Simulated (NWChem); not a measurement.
# C3H7FOSi; SMILES C=C[Si@H](F)CO

```xyz
13

C      0.1136    -2.6294    -0.5084
C      0.7574    -1.6911     0.2167
Si     0.0157    -0.0146     0.5606
F     -1.5225    -0.0135    -0.0593
C      0.8309     1.4352    -0.3548
O     -0.0073     2.5855    -0.2485
H     -0.8979    -2.4482    -0.9108
H      0.5604    -3.6149    -0.7262
H      1.7670    -1.9233     0.6064
H     -0.0990     0.2803     2.0287
H      1.8110     1.6926     0.1017
H      1.0509     1.1503    -1.4151
H     -0.8867     2.3173    -0.5777
```
Atoms are numbered in this order, from 1.

Computed with NWChem. Geometry: optimised at PBE-D3(BJ)/def2-SVP. Level: M06-2X/def2-SVP with SMD (1 M gas to 1 M solution), gas-phase geometry. Reactions with the solvent are ignored.

**Question.** What does the run give for solvent cyclohexanone? Quantities: solvation free energy (kcal/mol); cavity-dispersion-structure term (kcal/mol); dipole in solution (D).

**Answer.** The solvation free energy (kcal/mol) is -4.2 and the cavity-dispersion-structure term (kcal/mol) is 0.6. The dipole in solution (D) is 2.88.
